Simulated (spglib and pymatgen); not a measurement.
```yaml
crystal:
  lattice:
    - [3.53337, -1.92524, 0.00000]
    - [3.53337, 1.92524, 0.00000]
    - [-1.79292, 0.00000, 10.15042]
  atoms:
    - { symbol: Gd, position: [0.40986, 0.40986, 0.14525] }
    - { symbol: Gd, position: [0.59014, 0.59014, 0.85475] }
    - { symbol: C, position: [0.08769, 0.08769, 0.03610] }
    - { symbol: C, position: [0.91231, 0.91231, 0.96390] }
    - { symbol: Br, position: [0.79970, 0.79970, 0.33110] }
    - { symbol: Br, position: [0.20030, 0.20030, 0.66890] }
```

Q: Give it as an XYZ file.

A: 
```xyz
6
Lattice="3.5334 -1.9252 0.0000 3.5334 1.9252 0.0000 -1.7929 0.0000 10.1504" Properties=species:S:1:pos:R:3 pbc="T T T"
Gd     2.6360     0.0000     1.4743
Gd     2.6379     0.0000     8.6761
C      0.5550     0.0000     0.3664
C      4.7189     0.0000     9.7840
Br     5.0576     0.0000     3.3608
Br     0.2162     0.0000     6.7896
```

Coordinates from mp-28755 of the Materials Project (computed, not measured). By spglib and pymatgen, symprec 0.01 Å.
